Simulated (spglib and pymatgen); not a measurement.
Na$_{3}$Cd: one structure

A powder of Na$_{3}$Cd is cubic.

Simulated powder pattern, Cu Kα, λ = 1.54184 Å (kinematic, ideal powder, no thermal factors, no anomalous dispersion; the 18 strongest lines at most, above 1 %, up to 2θ = 90°):

| 2θ (°) | I/Imax (%) |
|---|---|
| 19.84 | 53 |
| 22.94 | 28 |
| 32.67 | 100 |
| 38.51 | 29 |
| 40.30 | 8.5 |
| 46.88 | 18 |
| 51.37 | 12 |
| 52.81 | 11 |
| 58.31 | 35 |
| 62.22 | 9.2 |
| 68.46 | 10 |
| 72.07 | 8.9 |
| 73.26 | 5.3 |
| 77.94 | 14 |
| 81.40 | 3.3 |
| 82.54 | 3.2 |
| 87.09 | 3.4 |

**Question.** Index the lines and give the lattice centring and cell parameters.

**Answer.** With 1/d² = (h² + k² + l²)/a², the values of sin²θ stand in the ratios 3 : 4 : 8 : 11 : 12 : 16 : 19 : 20 : 24 : 27 : 32 : 35 : 36 : 40 : 43 : 44 : 48. Centring F, a = b = c = 7.7525 Å, α = β = γ = 90.00°. Lines: 19.84° (111), 22.94° (200), 32.67° (220), 38.51° (311), 40.30° (222), 46.88° (400), 51.37° (331), 52.81° (420), 58.31° (422), 62.22° (511)+(333), 68.46° (440), 72.07° (531), 73.26° (442)+(600), 77.94° (620), 81.40° (533), 82.54° (622), 87.09° (444). The structure behind the pattern has space group Fm-3m (No. 225); the lines alone need not fix it.

Coordinates from mp-1186024 of the Materials Project (computed, not measured). By spglib and pymatgen, symprec 0.01 Å.
